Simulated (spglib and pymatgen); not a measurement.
# K2TbF5: one structure

Space group Pnma (No. 62); a = 10.7185 Å, b = 7.2636 Å, c = 6.5563 Å, α = β = γ = 90.00°

```tsv
atom	site	symmetry	x	y	z
K	8d	1	0.3288	0.0034	0.0345
Tb	4c	.m.	0.0028	0.7500	0.0660
F	4c	.m.	0.1953	0.2500	0.8360
F	4c	.m.	0.3320	0.2500	0.3667
F	4c	.m.	0.0115	0.7500	0.4004
F	8d	1	0.0776	0.0347	0.1481
```

Q: Treat the ions as point charges K +1, Tb +3, F -1: what are the Madelung potentials and the lattice sum per formula unit?

A: Ewald energy -77.72 eV per K2TbF5 (-7499 kJ/mol). Potentials: K (8d) -10.58 V, Tb (4c) -26.50 V, F (4c at 0.195, 0.250, 0.836) 10.51 V, F (4c at 0.332, 0.250, 0.367) 10.30 V, F (4c at 0.012, 0.750, 0.400) 10.19 V, F (8d) 11.90 V (zero of potential: the cell average). This is the point-charge term alone, without repulsion, polarisation or covalency.

Structure: Materials Project mp-1211691, relaxed with DFT. By spglib and pymatgen, symprec 0.01 Å.
